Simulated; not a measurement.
# C on Al(111): change of the work function, part 3 of 4

How does C on the fcc site change the work function of Al(111) as the layer fills?

Plane-wave DFT, PBE, built-in PAW (set soft_1); PAW set soft_1.

So far, work function, upper face (eV): step 2 (the clean slab) 4.02; step 3 (37 atoms, coverage 0.111 ML, cell 3x3) 4.37.

## 4. The covered slab, k-mesh 6×6×1, coverage 0.25 ML

System of this step: Al16C (C/Al(111)). The cell holds 17 atoms: 16 Al and 1 C. Its edges and angles: a = 5.728 Å, b = 5.728 Å, c = 26.133 Å, α = 90.0°, β = 90.0°, γ = 60.0°. Vacuum lies along c.

Another coverage, to see how the dipoles act on each other as their distance changes.

The input, input.yaml:

```yaml
crystal:
  lattice:
    - [5.7275649276, 0.0, 0.0]
    - [2.8637824638, 4.9602167292, 0.0]
    - [0.0, 0.0, 26.1327963654]
  atoms:
    - { symbol: Al, position: [0.0, 0.0, 0.3443948315] }
    - { symbol: Al, position: [0.1666666667, 0.1666666667, 0.4338712334] }
    - { symbol: Al, position: [0.3333333333, 0.3333333333, 0.5213171334] }
    - { symbol: Al, position: [0.0, 0.0, 0.6105957713] }
    - { symbol: Al, position: [0.0, 0.5, 0.3443948315] }
    - { symbol: Al, position: [0.1666666667, 0.6666666667, 0.4338712334] }
    - { symbol: Al, position: [0.3333333333, 0.8333333333, 0.5213171334] }
    - { symbol: Al, position: [0.0, 0.5, 0.6105957713] }
    - { symbol: Al, position: [0.5, 0.0, 0.3443948315] }
    - { symbol: Al, position: [0.6666666667, 0.1666666667, 0.4338712334] }
    - { symbol: Al, position: [0.8333333333, 0.3333333333, 0.5213171334] }
    - { symbol: Al, position: [0.5, 0.0, 0.6105957713] }
    - { symbol: Al, position: [0.5, 0.5, 0.3443948315] }
    - { symbol: Al, position: [0.6666666667, 0.6666666667, 0.4338712334] }
    - { symbol: Al, position: [0.8333333333, 0.8333333333, 0.5213171334] }
    - { symbol: Al, position: [0.5, 0.5, 0.6105957713] }
    - { symbol: C, position: [0.1666666667, 0.1666666667, 0.6556051685] }
kpoints:
  mp_grid: { grid: [6, 6, 1] }
hamiltonian:
  xc: pbe
  pseudopotentials: { kind: paw, paw: { folder: soft_1 } }
scf:
  occupations: { method: fermi_dirac, width: 0.1 }
  convergence: { dr2_threshold: 1.0e-08 }
efield:
  axis: 3
  dipole_correction: true
  ramp_position: 0.97
  ramp_width: 0.06
relax:
  f_tol: 0.02
  max_steps: 60
  constraints: [{ sites: [0, 1, 4, 5, 8, 9, 12, 13] }]
output:
  dos: { projected: true, e_range: [-8, 4] }
  write_potential: true
  write_density: true
  volumetric_format: npy
  elf: true
```

On the command line:

```sh
> dft run input.yaml --threads 2 --pin off --max-ram 4096MiB --backend cpu --events-out ev --progress --plain --runs-dir out
```

Numbers of over 12 decimals in the logs are rounded to 6 here.

What it wrote:

```text
[...]
Crystal: 17 atoms, lattice volume = 742.432 Å³
Basis set: ecut = 420 eV, 14607 PW (Γ), exchange–correlation on 80×80×360 points (8 copies of the dense FFT grid, shifted against one another)
Bands: 43, of which v1, the nominal top of the filled ones, is band 26 counted from 1 (25 counted from 0)
Symmetry: 6 space group operations
[...]
k-points: 7 of 36 (time reversal used)
[...]
SCF iter   1: F=—  HF=-8850.898495 eV  |F-HF|=—  |Δ(HF+E_count)|=         —  Δρ=3.40e-2  dr2=3.65e1  ethr=3.10e-3  p=-0.000 e·Å  D=-2.16e-9 V/Å  ΔV_dip=0.00 eV  dr2_dipole=1.02e1  V_vac-E_F(+/−)=6.83/6.83 eV  ⟨swp⟩=8.7  Hψ=1834  notcnv=0  defer=3
[...]
SCF iter  10: F=-8846.160564 eV  HF=-8846.160564 eV  |F-HF|=1.30e-8  |Δ(HF+E_count)|=   5.49e-8  Δρ=4.04e-7  dr2=2.66e-9  ethr=1.92e-11  p=-0.229 e·Å  D=-5.57e-2 V/Å  ΔV_dip=1.46 eV  dr2_dipole=3.50e-10  V_vac-E_F(+/−)=5.35/3.89 eV  ⟨swp⟩=23.7  Hψ=2673  notcnv=0
SCF 1 converged in 10 iterations: F = -8846.160564 eV  dr2 = 2.66e-9
[...]
relax step   1: F+E_penalty+E_count = -8846.16056387 eV  Δ(F+E_penalty+E_count) = +0.000e0 eV  max|allowed force component| = 1.904e0 eV/Å  Δτ_max = 0.0000 Å  (10 SCF iters, accepted)
[...]
SCF iter   1: F=—  HF=-8846.412013 eV  |F-HF|=—  |Δ(HF+E_count)|=         —  Δρ=2.73e-3  dr2=1.28e-1  ethr=1.96e-4  p=-0.229 e·Å  D=-5.57e-2 V/Å  ΔV_dip=1.46 eV  dr2_dipole=1.39e-2  V_vac-E_F(+/−)=5.37/3.92 eV  ⟨swp⟩=2.4  Hψ=1331  notcnv=0  defer=12
[...]
eigensolver tolerance schedule calibrated: the retry pair's looser diagonalisation under-reported the residual by θ = 0.20 (0.17/decade); ethr = c·dr2/N_el runs at the constant in force after the calibration composes with the one it found (an armed cap, an earlier calibration), c = 3.5e-2
[...]
SCF iter   2: F=—  HF=-8846.392045 eV  |F-HF|=—  |Δ(HF+E_count)|=   2.00e-2  Δρ=1.16e-3  dr2=2.12e-2  ethr=8.51e-5  p=-0.210 e·Å  D=-5.12e-2 V/Å  ΔV_dip=1.34 eV  dr2_dipole=1.70e-3  V_vac-E_F(+/−)=5.26/3.92 eV  ⟨swp⟩=2.0  Hψ=507  notcnv=0  defer=12
[...]
SCF iter   7: F=-8846.389481 eV  HF=-8846.389481 eV  |F-HF|=4.25e-8  |Δ(HF+E_count)|=   2.70e-7  Δρ=8.39e-7  dr2=8.95e-9  ethr=6.64e-12  p=-0.209 e·Å  D=-5.10e-2 V/Å  ΔV_dip=1.33 eV  dr2_dipole=1.93e-10  V_vac-E_F(+/−)=5.26/3.93 eV  ⟨swp⟩=17.0  Hψ=2364  notcnv=0
SCF 2 converged in 7 iterations: F = -8846.389481 eV  dr2 = 8.95e-9
[...]
relax step   2: F+E_penalty+E_count = -8846.38948143 eV  Δ(F+E_penalty+E_count) = -2.289e-1 eV  max|allowed force component| = 1.314e0 eV/Å  Δτ_max = 0.1130 Å  (7 SCF iters, accepted)
[...]
SCF iter   8: F=-8846.493718 eV  HF=-8846.493718 eV  |F-HF|=1.10e-8  |Δ(HF+E_count)|=   1.28e-7  Δρ=4.47e-7  dr2=2.05e-9  ethr=1.92e-11  p=-0.162 e·Å  D=-3.94e-2 V/Å  ΔV_dip=1.03 eV  dr2_dipole=1.80e-11  V_vac-E_F(+/−)=4.98/3.95 eV  ⟨swp⟩=21.0  Hψ=2319  notcnv=0
SCF 3 converged in 8 iterations: F = -8846.493718 eV  dr2 = 2.05e-9
[...]
relax step   3: F+E_penalty+E_count = -8846.49371837 eV  Δ(F+E_penalty+E_count) = -1.042e-1 eV  max|allowed force component| = 6.492e-1 eV/Å  Δτ_max = 0.1176 Å  (8 SCF iters, accepted)
[...]
relax step   4: F+E_penalty+E_count = -8846.52641687 eV  Δ(F+E_penalty+E_count) = -3.270e-2 eV  max|allowed force component| = 3.313e-2 eV/Å  Δτ_max = 0.0283 Å  (8 SCF iters, accepted)
SCF iter   1: F=—  HF=-8846.527332 eV  |F-HF|=—  |Δ(HF+E_count)|=         —  Δρ=3.77e-4  dr2=2.20e-3  ethr=3.02e-4  p=-0.166 e·Å  D=-4.05e-2 V/Å  ΔV_dip=1.06 eV  dr2_dipole=1.59e-4  V_vac-E_F(+/−)=5.02/3.96 eV  ⟨swp⟩=2.0  Hψ=487  notcnv=0  defer=8
[...]
SCF iter   6: F=-8846.526924 eV  HF=-8846.526924 eV  |F-HF|=1.15e-8  |Δ(HF+E_count)|=   1.03e-7  Δρ=4.10e-7  dr2=2.75e-9  ethr=1.92e-11  p=-0.164 e·Å  D=-3.99e-2 V/Å  ΔV_dip=1.04 eV  dr2_dipole=9.17e-11  V_vac-E_F(+/−)=5.01/3.96 eV  ⟨swp⟩=14.6  Hψ=2081  notcnv=0
SCF 5 converged in 6 iterations: F = -8846.526924 eV  dr2 = 2.75e-9
[...]
relax step   5: F+E_penalty+E_count = -8846.52692404 eV  Δ(F+E_penalty+E_count) = -5.072e-4 eV  max|allowed force component| = 1.149e-2 eV/Å  Δτ_max = 0.0145 Å  (6 SCF iters, accepted)
[...]
WARN: The output density's exchange-correlation potential varies sharply where the density is thin. Do not read a vacuum level from v_tot or v_xc, or from such a field of the output density. On a cell that repeats whose density bears no net charge and no dipole along the vacuum's axis use v_es (v_loc + v_h of the components); under efield.dipole_correction with no amplitude use v_es + v_field, which holds any externa [...]
SCF converged after 6 iterations
Free energy (F): -8846.526924 eV
[...]
Internal energy: -8846.330694 eV  (E = F + TS)
E sigma→0 (E₀):  -8846.428809 eV
Entropy (-TS):   -0.196230 eV (-11.543 meV/atom)
Fermi energy:    0.061969 eV
Dipole field:    D = -0.039918 V/Å  (p = -0.163780 e·Å, saw-weighted, corrected)
Work function:   Φ+ = 5.0081 eV   Φ− = 3.9649 eV
[...]
--- Forces (eV/Å), atoms counted from 1 ---
  atom   1  Al     0.00283236     0.00163527     0.05069738
  atom   2  Al     0.00000000     0.00000000    -0.15974158
  atom   3  Al     0.00048171     0.00027811    -0.00194680
  atom   4  Al    -0.00051225    -0.00029575     0.00612577
  atom   5  Al     0.00000000    -0.00327053     0.05069738
  atom   6  Al     0.01990739    -0.01149353    -0.00269608
  atom   7  Al     0.00000000    -0.00055623    -0.00194680
  atom   8  Al     0.00000000     0.00059150     0.00612577
  atom   9  Al    -0.00283236     0.00163527     0.05069738
  atom  10  Al    -0.00000000     0.02298707    -0.00269608
  atom  11  Al    -0.00048171     0.00027811    -0.00194680
  atom  12  Al     0.00051225    -0.00029575     0.00612577
  atom  13  Al     0.00000000     0.00000000     0.01108464
  atom  14  Al    -0.01990739    -0.01149353    -0.00269608
  atom  15  Al     0.00000000    -0.00000000    -0.00070309
  atom  16  Al    -0.00000000     0.00000000     0.00429707
  atom  17  C      0.00000000     0.00000000    -0.01149381
  max |Σ_I F_I| component: 1.60e-5 eV/Å
--- Band table (eV; the first three rows and the last of 7) ---
  k-point 0: bands = [... 22 lower, -2.0928, -1.5286, -0.9761, -0.9761, -0.4313, -0.0611, 0.1210, 0.1210, ... 13 higher]
  k-point 1: bands = [... 22 lower, -1.6681, -1.1919, -0.9830, -0.9201, -0.5090, 0.1994, 0.4203, 0.5065, ... 13 higher]
  k-point 2: bands = [... 22 lower, -0.8425, -0.5962, -0.3257, -0.2312, 0.3821, 0.6512, 0.7041, 0.9347, ... 13 higher]
  k-point 6: bands = [... 22 lower, -0.8508, -0.7275, -0.3641, 0.2543, 0.9002, 1.3301, 1.5450, 1.6168, ... 13 higher]
--- Relaxed structure (5 steps of the walk, 5 accepted, 0 SCFs on fresh bases) ---
  F+E_penalty+E_count = -8846.52692404 eV   max|allowed force component| = 1.149e-2 eV/Å
  atoms:
[...]
- { symbol: Al, position: [0.166667, 0.166667, 0.4338712334] }
    - { symbol: Al, position: [0.331133, 0.331133, 0.520966] }
    - { symbol: Al, position: [-0.00822783, -0.00822783, 0.616937] }
    - { symbol: Al, position: [2.7755575615628914e-17, 0.500000, 0.3443948315] }
    - { symbol: Al, position: [0.166667, 0.666667, 0.4338712334] }
    - { symbol: Al, position: [0.331133, 0.837734, 0.520966] }
    - { symbol: Al, position: [-0.00822783, 0.516456, 0.616937] }
    - { symbol: Al, position: [0.500000, -1.7959490104491818e-17, 0.3443948315] }
    - { symbol: Al, position: [0.666667, 0.166667, 0.4338712334] }
    - { symbol: Al, position: [0.837734, 0.331133, 0.520966] }
    - { symbol: Al, position: [0.516456, -0.00822783, 0.616937] }
    - { symbol: Al, position: [0.5, 0.500000, 0.3443948315] }
    - { symbol: Al, position: [0.666667, 0.666667, 0.4338712334] }
    - { symbol: Al, position: [0.833333, 0.833333, 0.522128] }
    - { symbol: Al, position: [0.5, 0.500000, 0.606149] }
    - { symbol: C, position: [0.166667, 0.166667, 0.647648] }
```

It took 25 s on 2 threads of Intel Xeon 6975P-C (Granite Rapids), shared host; peak memory 0.93 GiB; 48 s of CPU time.

The steps of the relaxation:

```
step  energy less that of the first step (eV)  largest force component (eV/Å)
   1                                   0.0000                          1.9036
   2                                  -0.2289                          1.3137
   3                                  -0.3332                          0.6492
   4                                  -0.3659                          0.0331
   5                                  -0.3664                          0.0115
```

The run keeps the 6 symmetry operations that it works with, so distortions that break them were not tested.

The atoms that moved most (Å):

```
atom      dx      dy      dz  length
 C17   0.000   0.000  -0.208   0.208
 Al4  -0.071  -0.041   0.166   0.185
Al12   0.071  -0.041   0.166   0.185
 Al8   0.000   0.082   0.166   0.185
Al16   0.000   0.000  -0.116   0.116
 Al3  -0.019  -0.011  -0.009   0.024
 Al7   0.000   0.022  -0.009   0.024
Al11   0.019  -0.011  -0.009   0.024
```

Final coordinates:

```cif
data_structure
_symmetry_space_group_name_H-M 'P 1'
_symmetry_Int_Tables_number 1
_cell_length_a 5.7276
_cell_length_b 5.7276
_cell_length_c 26.1328
_cell_angle_alpha 90.000
_cell_angle_beta 90.000
_cell_angle_gamma 60.000
_cell_volume 742.43
loop_
_atom_site_label
_atom_site_type_symbol
_atom_site_fract_x
_atom_site_fract_y
_atom_site_fract_z
_atom_site_occupancy
Al1 Al 0.00000 0.00000 0.34439 1
Al2 Al 0.16667 0.16667 0.43387 1
Al3 Al 0.33113 0.33113 0.52097 1
Al4 Al 0.99177 0.99177 0.61694 1
Al5 Al 0.00000 0.50000 0.34439 1
Al6 Al 0.16667 0.66667 0.43387 1
Al7 Al 0.33113 0.83773 0.52097 1
Al8 Al 0.99177 0.51646 0.61694 1
Al9 Al 0.50000 0.00000 0.34439 1
Al10 Al 0.66667 0.16667 0.43387 1
Al11 Al 0.83773 0.33113 0.52097 1
Al12 Al 0.51646 0.99177 0.61694 1
Al13 Al 0.50000 0.50000 0.34439 1
Al14 Al 0.66667 0.66667 0.43387 1
Al15 Al 0.83333 0.83333 0.52213 1
Al16 Al 0.50000 0.50000 0.60615 1
C17 C 0.16667 0.16667 0.64765 1
```

This step gave:

- energy at zero smearing: -8846.4288 eV
- work function, upper face: 5.008 eV
- work function, lower face: 3.965 eV
- dipole along the normal: -0.1638 e·Å
- step between the vacuum levels: 1.043 eV

The density of states has structure finer than the step of the table below, so its rows give means over 0.5 eV, whole bins alone (the curve runs from -8 to 1.98 eV). Peaks (eV: height): -6.35: 17.0, -5.08: 13.3, -4.39: 13.7, -2.98: 16.5, -2.59: 21.1, 0.12: 14.0, 1.29: 16.5.

The density of states by energy, zero at the Fermi level; means over each step:

energy (eV), density of states (states/eV a cell) and a bar from the least value:
```
     -7.5        4.8 #########
     -7.0        3.2 
     -6.5        4.1 #####
     -6.0        4.0 #####
     -5.5        3.8 ###
     -5.0        6.0 ###############
     -4.5        5.8 ##############
     -4.0        4.8 #########
     -3.5        6.1 ################
     -3.0        6.2 ################
     -2.5        6.9 ####################
     -2.0        7.3 ######################
     -1.5        6.7 ###################
     -1.0        8.4 ############################
     -0.5        7.8 #########################
      0.0        5.0 ##########
      0.5        6.8 ###################
      1.0        7.9 ##########################
      1.5        8.7 ##############################
```

Projected DOS per atom over height of the atomic layer and energy from the Fermi level. Layers: Al4 Al4 Al4 Al4 C from below.

Ten even steps from '0' (0.05 states/eV) to '9' (1.29 states/eV), each cell a mean:
```
33221
43323
32224
32212
21112
32226
33329
22228
22225
22125
33325
21113
22224
11114
22211
22222
11110
11110
12210
11100
11110
01100
```
Columns: height of the atomic layer (Å) from 9 to 16.9 (not evenly spaced); rows upwards: energy from the Fermi level (eV) from -7.96 to 1.95.

ELF in the ca plane at fractional y = 0.167, with atoms of Al and C within 0.2 Å of it. It is the smooth field of the valence electrons, not physical close to the nuclei.

Values, 8 rows by 16 columns, each cell a mean:
```
0.67 0.50 0.54 0.56 0.49 0.56 0.53 0.42 0.53 0.38 0.10 0.01 0.00 0.00 0.00 0.00
0.67 0.54 0.48 0.46 0.59 0.57 0.42 0.59 0.50 0.14 0.02 0.00 0.00 0.00 0.00 0.00
0.56 0.55 0.31 0.28 0.63 0.46 0.26 0.64 0.66 0.16 0.01 0.00 0.00 0.00 0.00 0.00
0.66 0.55 0.47 0.44 0.59 0.56 0.41 0.60 0.52 0.14 0.02 0.00 0.00 0.00 0.00 0.00
0.67 0.50 0.54 0.56 0.49 0.56 0.54 0.42 0.51 0.35 0.09 0.01 0.00 0.00 0.00 0.00
0.67 0.55 0.48 0.45 0.58 0.61 0.34 0.51 0.79 0.71 0.28 0.04 0.00 0.00 0.00 0.00
0.56 0.55 0.31 0.28 0.63 0.56 0.20 0.50 0.37 0.74 0.37 0.06 0.00 0.00 0.00 0.00
0.66 0.55 0.47 0.43 0.58 0.62 0.33 0.51 0.77 0.72 0.29 0.04 0.00 0.00 0.00 0.00
```
Columns run along c (16.0 Å, from fractional 0.33 to 0.94 of the cell), rows up along a (5.7 Å). Atoms in or near the plane, at fractional coordinates: Al at (0.43, 0.17), Al at (0.43, 0.67), C at (0.65, 0.17).

Valence density in the ca plane at fractional y = 0.167, with atoms of Al and C within 0.2 Å of it. It is the smooth field of the valence electrons, not physical close to the nuclei.

Ten steps, logarithmic in the rise over the least value, from '0' (0.0 e/Å³) to '9' (1.6 e/Å³), each cell a mean:
```
55555555555555555555556654310000000000000000
55555555555555555555555543210000000000000000
55555555555555555555555432100000000000000000
55555554455555555445555432100000000000000000
45555554345555554445555432100000000000000000
55555554345555554445555432100000000000000000
55555555555555555445555432100000000000000000
55555555555555555555555443100000000000000000
55555555555555555555555554210000000000000000
55555555555555555545567765321000000000000000
55555555555555555444578987531000000000000000
55555554345555554444679998631000000000000000
45555554345555554444679998631000000000000000
55555554455555555444579998531000000000000000
55555555555555555445567876421000000000000000
```
Columns run along c (16.0 Å, from fractional 0.33 to 0.94 of the cell), rows up along a (5.7 Å). Atoms in or near the plane, at fractional coordinates: Al at (0.43, 0.17), Al at (0.43, 0.67), C at (0.65, 0.17).

Electrostatic potential energy in the ca plane at fractional y = 0.167, with atoms of Al and C within 0.2 Å of it. With pseudopotentials it is smooth inside the atoms' cores, unlike the true potential.

Ten even steps from '0' (-16 eV) to '9' (5 eV), each cell a mean:
```
41146776667752014776323689999999999999999999
41146776667762014775312579999999999999999999
64457752125765346776544688999999999999999999
76677511411677667887767789999999999999999999
87787406950577778888777889999999999999999999
87777504730677778888777889999999999999999999
65567631113676557887655789999999999999999999
42246765456764225776423678999999999999999999
31136777677752014675313689999999999999999999
42247765456763125776544679999999999999999999
65567630003676556788764237999999999999999999
87777504730577777888860002899999999999999999
87787406950577778888860001899999999999999999
76677511311677667888761004999999999999999999
54457752125765346777655568999999999999999999
```
Columns run along c (16.0 Å, from fractional 0.33 to 0.94 of the cell; values clipped at the 3rd and 97th percentile), rows up along a (5.7 Å). Atoms in or near the plane, at fractional coordinates: Al at (0.43, 0.17), Al at (0.43, 0.67), C at (0.65, 0.17).

The relaxation took 5 steps and lowered the energy by 0.37 eV; the largest force on the free atoms ends at 0.011 eV/Å.

By hand: a sheet of dipoles makes a step −p/(ε₀A) in the electron's potential. With e/ε₀ = 180.95 V·Å, p = -0.1638 e·Å and A = 28.41 Å², that is −180.95 × (-0.1638) / 28.41 = +1.043 eV, and the two vacuum levels of the run differ by +1.043 eV.

The covered face has 5.01 eV, +0.99 eV against the clean one; the bare back face has moved by -0.05 eV, a measure of how thin the slab is.

## 5. Adsorbate added, k-mesh 6×6×1, coverage 0.5 ML

System of this step: Al8C (C/Al(111)). The cell holds 18 atoms: 16 Al and 2 C. Its edges and angles: a = 5.728 Å, b = 5.728 Å, c = 26.133 Å, α = 90.0°, β = 90.0°, γ = 60.0°. Vacuum lies along c.

Another coverage, to see how the dipoles act on each other as their distance changes.

Edit input.yaml of step 4 so:

```diff
@@ -23,2 +23,3 @@
     - { symbol: C, position: [0.1666666667, 0.1666666667, 0.6556051685] }
+    - { symbol: C, position: [0.6666666667, 0.1666666667, 0.6556051685] }
 kpoints:
```

What it wrote:

```text
[...]
Crystal: 18 atoms, lattice volume = 742.432 Å³
Basis set: ecut = 420 eV, 14607 PW (Γ), exchange–correlation on 80×80×360 points (8 copies of the dense FFT grid, shifted against one another)
Bands: 46, of which v1, the nominal top of the filled ones, is band 28 counted from 1 (27 counted from 0)
Symmetry: 4 space group operations
[...]
- { symbol: Al, position: [0.5, 0.5, 0.3443948315] }
    - { symbol: Al, position: [0.666667, 0.6666666667, 0.4338712334] }
    - { symbol: Al, position: [0.829560, 0.840880, 0.522683] }
    - { symbol: Al, position: [0.499582, 0.500837, 0.610706] }
    - { symbol: C, position: [0.158290, 0.183420, 0.651385] }
    - { symbol: C, position: [0.658290, 0.183420, 0.651385] }
[key lines of the parts left out:]
SCF converged after 7 iterations
Free energy (F): -9094.510102 eV
Fermi energy:    -0.054183 eV
Dipole field:    D = -0.063867 V/Å  (p = -0.262042 e·Å, saw-weighted, corrected)
Work function:   Φ+ = 5.6515 eV   Φ− = 3.9825 eV
```

It took 60 s on 2 threads; peak memory 1.1 GiB.

Step by step:

```
step  energy less that of the first step (eV)  largest force component (eV/Å)
   1                                   0.0000                          1.4175
   2                                  -0.2795                          1.0567
   3                                  -0.4490                          0.9433
   4                                  -0.5229                          0.3429
   5                                  -0.5330                          0.0165
   6                                  -0.5336                          0.0096
```

The run keeps the 4 symmetry operations that it works with, so distortions that break them were not tested.

The atoms that moved most (Å):

```
atom     dx      dy      dz  length
 Al4  0.000  -0.207   0.400   0.451
Al12  0.000  -0.207   0.400   0.451
 C18  0.000   0.083  -0.110   0.138
 C17  0.000   0.083  -0.110   0.138
Al15  0.000   0.037   0.036   0.052
 Al7  0.000   0.037   0.036   0.052
 Al3  0.000  -0.014  -0.011   0.018
Al11  0.000  -0.014  -0.011   0.018
```

The relaxed structure:

```xyz
18
Lattice="5.7276 0.0000 0.0000 2.8638 4.9602 0.0000 0.0000 0.0000 26.1328" Properties=species:S:1:pos:R:3
Al    0.0000    0.0000    9.0000
Al    1.4319    0.8267   11.3383
Al    2.8638    1.6396   13.6124
Al    0.0000   -0.2072   16.3569
Al    1.4319    2.4801    9.0000
Al    2.8638    3.3068   11.3383
Al    4.2957    4.1709   13.6592
Al    1.4319    2.4843   15.9594
Al    2.8638    0.0000    9.0000
Al    4.2957    0.8267   11.3383
Al    5.7276    1.6396   13.6124
Al    2.8638   -0.2072   16.3569
Al    4.2957    2.4801    9.0000
Al    5.7276    3.3068   11.3383
Al    7.1595    4.1709   13.6592
Al    4.2957    2.4843   15.9594
C     1.4319    0.9098   17.0225
C     4.2957    0.9098   17.0225
```

The relaxation took 6 steps and lowered the energy by 0.53 eV; the largest force on the free atoms ends at 0.0096 eV/Å.

The covered face has 5.65 eV, +1.63 eV against the clean one; the bare back face has moved by -0.04 eV, a measure of how thin the slab is.

(Part 3 of 4 ends here.)

[Logs are printed without paths, hosts, clocks, repeated set-up lines and the standing remarks that a program may print on its own settings, such as how far it seeks lower states.]

[Hosts, paths, dates, database ids (printed as entryN), source tags and the programs' standing remarks are cut or masked in the printed files.]

[Maps of the electrostatic potential energy from the program leave out the sawtooth potential of an applied field or a dipole correction, so their vacuum need not be flat; planar profiles and work functions include it.]

[The density of states shown here was stored with 400 of the rows of the run's finer table, so its peaks can read low, often by over a quarter, or be missed, and its means over a window can be off by a tenth or more.]
